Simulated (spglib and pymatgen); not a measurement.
Space group P2₁/m (No. 11); a = 11.0414 Å, b = 3.9667 Å, c = 11.3069 Å, α = γ = 90.00°, β = 108.62°

| atom | site | symmetry | x | y | z |
|---|---|---|---|---|---|
| Ce | 2e | m | 0.5497 | 0.7500 | 0.1940 |
| Ho | 2e | m | 0.1792 | 0.7500 | 0.0009 |
| Ho | 2e | m | 0.0578 | 0.2500 | 0.6668 |
| Ho | 2e | m | 0.3390 | 0.2500 | 0.4128 |
| S | 2e | m | 0.0215 | 0.2500 | 0.8880 |
| S | 2e | m | 0.3044 | 0.7500 | 0.2502 |
| S | 2e | m | 0.1061 | 0.2500 | 0.4417 |
| S | 2e | m | 0.5823 | 0.2500 | 0.4072 |
| S | 2e | m | 0.7669 | 0.2500 | 0.2291 |
| S | 2e | m | 0.3803 | 0.2500 | 0.0355 |

**Question.** Do the factor-group analysis of the Γ-point phonons.

**Answer.** Point group 2/m, 20 atoms in the primitive cell, 60 modes. Γ = 20Ag + 10Bg + 10Au + 20Bu. Acoustic: Au + 2Bu. IR active: 9Au + 18Bu. Raman active: 20Ag + 10Bg. Silent: none. (Labels as in phonopy's character tables, standard setting.)

**Question.** Which tensor components does the point group allow?

**Answer.** 
```
Property                                                                                                     Value
------------------------  ----------------------------------------------------------------------------------------
Point group                                                                                                    2/m
Centre of inversion                                                                                            yes
Chiral (Sohncke) group                                                                                          no
Spontaneous polarisation                                                                                 forbidden
Dielectric tensor                                                       4 independent; non-zero ε11, ε22, ε33, ε13
Piezoelectric tensor                                                                                      all zero
Elastic tensor            13 independent; non-zero C11, C12, C13, C15, C22, C23, C25, C33, C35, C44, C46, C55, C66
```

(Cartesian frame: b along y, a along x; Voigt indices.)

Structure: Materials Project mp-1189290, relaxed with DFT. Analysis: spglib and pymatgen, 0.01 Å.
